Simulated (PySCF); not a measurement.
Constitutional and geometric isomers with formula C3H4O. Isolated molecules, 0 K electronic values unless said otherwise. One relaxed conformer stands for each flexible species; it need not be the lowest. Strings in code marks are SMILES.

The dipole moment from two functionals at the same geometries (M06-2X/def2-TZVP), both in PySCF: PBE-D3(BJ)/def2-TZVP and M06-2X/def2-TZVP. 

| species | PBE-D3(BJ)/def2-TZVP (D) | M06-2X/def2-TZVP (D) |
|---|---|---|
| `C#COC` | 1.94 | 1.95 |
| `C1[C@@H]2O[C@H]12` | 2.19 | 2.40 |
| `C1(CO1)=C` | 1.52 | 1.70 |
| `CC#CO` | 1.52 | 1.58 |
| `CC1=CO1` | 2.54 | 2.69 |
| `CC=C=O` | 1.71 | 1.88 |
| `O=C1CC1` | 2.76 | 2.98 |

Over these rows, drawn at random from the members with no instability flagged (it was tested for open shells, ions and some series alone), PBE minus M06-2X: mean -0.14 D, from -0.22 D to -0.01 D.
